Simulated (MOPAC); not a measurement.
A run for MOPAC: AM1 on C3H7B (SMILES BCC=C).

```
AM1 1SCF PRECISE CHARGE=0 THREADS=1
C3H7B

B      1.67803747 1     0.72595608 1    -0.07982823 1
C      0.56423382 1    -0.32818957 1    -0.33694685 1
C     -0.66703428 1    -0.24471452 1     0.50896377 1
C     -1.90864818 1    -0.17459316 1     0.04566446 1
H      2.51443187 1     0.92611841 1    -0.90652153 1
H      1.75584493 1     1.29041094 1     0.96876512 1
H      0.31921803 1    -0.44345812 1    -1.39630085 1
H      1.12340205 1    -1.25343235 1    -0.07988505 1
H     -0.50187031 1    -0.21121815 1     1.58274063 1
H     -2.75775312 1    -0.08915393 1     0.71112480 1
H     -2.11986228 1    -0.19772564 1    -1.01777624 1
```

The log:

```
*******************************************************************************
 **                                                                           **
 **                              MOPAC v23.2.5                                **
 **                                                                           **
 *******************************************************************************
 ** MOPAC's Digital Object Identifier: https://doi.org/10.5281/zenodo.6511958 **
 **                                                                           **
 ** Please cite the open-source release paper for use of this MOPAC version:  **
 ** J. E. Moussa and J. J. P. Stewart (2026)                                  **
 ** MOPAC: An open-source semiempirical molecular orbital program             **
 ** J. Open Source Softw., 11(119), 8025, https://doi.org/10.21105/joss.08025 **
 *******************************************************************************

                              AM1 CALCULATION RESULTS

 *******************************************************************************
 *  AM1        - The AM1 Hamiltonian to be used
 *
 *
 *
 *                 CHARGE ON SYSTEM = 0
 *
 *
 *
 *  PRECISE    - TIGHTER CRITERIA TO BE USED
 *  1SCF       - DO 1 SCF AND THEN STOP
 *  THREADS=1  - MULTI-THREADING NOT USED
 *  T=         - A TIME OF 172800.0 SECONDS REQUESTED
 *  DUMP=N     - RESTART FILE WRITTEN EVERY 7200.0 SECONDS REQUESTED
 *******************************************************************************
AM1 1SCF PRECISE CHARGE=0 THREADS=1
 C3H7B

   ATOM   CHEMICAL          X               Y               Z
  NUMBER   SYMBOL      (ANGSTROMS)     (ANGSTROMS)     (ANGSTROMS)

     1       B          1.67803747  *   0.72595608  *  -0.07982823  *
     2       C          0.56423382  *  -0.32818957  *  -0.33694685  *
     3       C         -0.66703428  *  -0.24471452  *   0.50896377  *
     4       C         -1.90864818  *  -0.17459316  *   0.04566446  *
     5       H          2.51443187  *   0.92611841  *  -0.90652153  *
     6       H          1.75584493  *   1.29041094  *   0.96876512  *
     7       H          0.31921803  *  -0.44345812  *  -1.39630085  *
     8       H          1.12340205  *  -1.25343235  *  -0.07988505  *
     9       H         -0.50187031  *  -0.21121815  *   1.58274063  *
    10       H         -2.75775312  *  -0.08915393  *   0.71112480  *
    11       H         -2.11986228  *  -0.19772564  *  -1.01777624  *



          CARTESIAN COORDINATES

    NO.       ATOM           X           Y           Z

     1         B          1.6780      0.7260     -0.0798
     2         C          0.5642     -0.3282     -0.3369
     3         C         -0.6670     -0.2447      0.5090
     4         C         -1.9086     -0.1746      0.0457
     5         H          2.5144      0.9261     -0.9065
     6         H          1.7558      1.2904      0.9688
     7         H          0.3192     -0.4435     -1.3963
     8         H          1.1234     -1.2534     -0.0799
     9         H         -0.5019     -0.2112      1.5827
    10         H         -2.7578     -0.0892      0.7111
    11         H         -2.1199     -0.1977     -1.0178

  H: (AM1): M.J.S. DEWAR ET AL, J. AM. CHEM. SOC. 107 3902-3909 (1985)
  B: (AM1): M.J.S. DEWAR ET AL, ORGANOMETALLICS, 7, 513-521 (1988)
  C: (AM1): M.J.S. DEWAR ET AL, J. AM. CHEM. SOC. 107 3902-3909 (1985)

           Empirical Formula: C3 H7 B  =    11 atoms



      MOLECULAR POINT GROUP   :   C1


      RHF CALCULATION, NO. OF DOUBLY OCCUPIED LEVELS = 11


 -------------------------------------------------------------------------------
 AM1 1SCF PRECISE CHARGE=0 THREADS=1
 C3H7B



     1SCF WAS SPECIFIED, SO BFGS WAS NOT USED
     SCF FIELD WAS ACHIEVED


                              AM1 CALCULATION
                                                       MOPAC v23.2.5 Linux




          FINAL HEAT OF FORMATION =         26.54590 KCAL/MOL =     111.06805 KJ/MOL


          COSMO AREA              =        112.72 SQUARE ANGSTROMS
          COSMO VOLUME            =         96.81 CUBIC ANGSTROMS

          IONIZATION POTENTIAL    =          9.913273 EV
          HOMO LUMO ENERGIES (EV) =         -9.913  1.317
          NO. OF FILLED LEVELS    =         11
          MOLECULAR WEIGHT        =         53.8983         POINT GROUP:  C1

          MOLECULAR DIMENSIONS (Angstroms)

            Atom       Atom       Distance
            H    10    H     5     5.60745
            H     6    H    11     3.16609
            H     8    H    11     2.01041


          SCF CALCULATIONS        =          1





   ATOM   CHEMICAL          X               Y               Z
  NUMBER   SYMBOL      (ANGSTROMS)     (ANGSTROMS)     (ANGSTROMS)

     1       B          1.67803747  *   0.72595608  *  -0.07982823  *
     2       C          0.56423382  *  -0.32818957  *  -0.33694685  *
     3       C         -0.66703428  *  -0.24471452  *   0.50896377  *
     4       C         -1.90864818  *  -0.17459316  *   0.04566446  *
     5       H          2.51443187  *   0.92611841  *  -0.90652153  *
     6       H          1.75584493  *   1.29041094  *   0.96876512  *
     7       H          0.31921803  *  -0.44345812  *  -1.39630085  *
     8       H          1.12340205  *  -1.25343235  *  -0.07988505  *
     9       H         -0.50187031  *  -0.21121815  *   1.58274063  *
    10       H         -2.75775312  *  -0.08915393  *   0.71112480  *
    11       H         -2.11986228  *  -0.19772564  *  -1.01777624  *

                             CARTESIAN COORDINATES

   1    B        1.678037470     0.725956080    -0.079828230
   2    C        0.564233820    -0.328189570    -0.336946850
   3    C       -0.667034280    -0.244714520     0.508963770
   4    C       -1.908648180    -0.174593160     0.045664460
   5    H        2.514431870     0.926118410    -0.906521530
   6    H        1.755844930     1.290410940     0.968765120
   7    H        0.319218030    -0.443458120    -1.396300850
   8    H        1.123402050    -1.253432350    -0.079885050
   9    H       -0.501870310    -0.211218150     1.582740630
  10    H       -2.757753120    -0.089153930     0.711124800
  11    H       -2.119862280    -0.197725640    -1.017776240


           Empirical Formula: C3 H7 B  =    11 atoms



      MOLECULAR POINT GROUP   :   C1


                  EIGENVALUES
 -35.23337 -28.83180 -21.29805 -19.48052 -15.78087 -14.70176 -13.33590 -12.30439
 -12.03503 -11.16227  -9.91327   1.31747   1.64973   2.84576   3.94924   4.33770
   4.45439   4.78311   5.08023   5.67765   5.77165   6.03040   6.06170


              NET ATOMIC CHARGES AND DIPOLE CONTRIBUTIONS

  ATOM NO.   TYPE          CHARGE      No. of ELECS.   s-Pop       p-Pop
    1          B           0.278187        2.7218     1.25186     1.46995
    2          C          -0.286561        4.2866     1.22745     3.05911
    3          C          -0.142450        4.1425     1.22472     2.91773
    4          C          -0.229521        4.2295     1.23974     2.98978
    5          H          -0.075691        1.0757     1.07569
    6          H          -0.077915        1.0779     1.07791
    7          H           0.096725        0.9033     0.90327
    8          H           0.102239        0.8978     0.89776
    9          H           0.114244        0.8858     0.88576
   10          H           0.112419        0.8876     0.88758
   11          H           0.108322        0.8917     0.89168
 DIPOLE           X         Y         Z       TOTAL
 POINT-CHG.     0.287    -0.126    -0.039     0.316
 HYBRID        -0.191    -0.327    -0.036     0.380
 SUM            0.097    -0.454    -0.075     0.470


          ATOMIC ORBITAL ELECTRON POPULATIONS

     Atom    s        px        py        pz
    1  B   1.25186   0.50172   0.32917   0.63907
    2  C   1.22745   0.98677   1.06962   1.00272
    3  C   1.22472   0.93177   0.99441   0.99155
    4  C   1.23974   0.95770   1.02185   1.01023
    5  H   1.07569
    6  H   1.07791
    7  H   0.90327
    8  H   0.89776
    9  H   0.88576
   10  H   0.88758
   11  H   0.89168

 **********************
 *                    *
 * JOB ENDED NORMALLY *
 *                    *
 **********************




 == MOPAC DONE ==
```

The run finished.

Cost: about 0.020 core-seconds (a rough figure).
